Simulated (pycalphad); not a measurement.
Source of the numbers: pycalphad with the COST 507 light-alloy database (1999); pressure 1 atm. The data set is of 1999 and partly superseded. Amounts are mole fractions of atoms. Diffusion is slow at the low end, where real alloys seldom reach equilibrium.

Q: Give the equilibrium state of Y-3.66Cu (at.%) at 227 °C.

A: 
```
T = 500.00 K, P = 101325 Pa, N = 1 mol of atoms
G = -25088 J/mol, H = 3834 J/mol, S = 57.84 J/(mol K)  (SER reference)
chemical potentials (J/mol): Y -23741, Cu -60551
phase             fraction       x(Y)      x(Cu)
HCP_A3              0.9268     1.0000      2e-09
CUY                 0.0732     0.5000     0.5000
```

Q: Give the equilibrium state of Y-3.66Cu (at.%) at 1127 °C.

A: hcp, fraction 0.867, with <0.01 Cu at.%; liquid, fraction 0.133, with 27.6 Cu at.%.

Database names, with the compositions (at.%) that they take in these runs: CUY: Y 50 Cu 50. HCP_A3 is hcp.
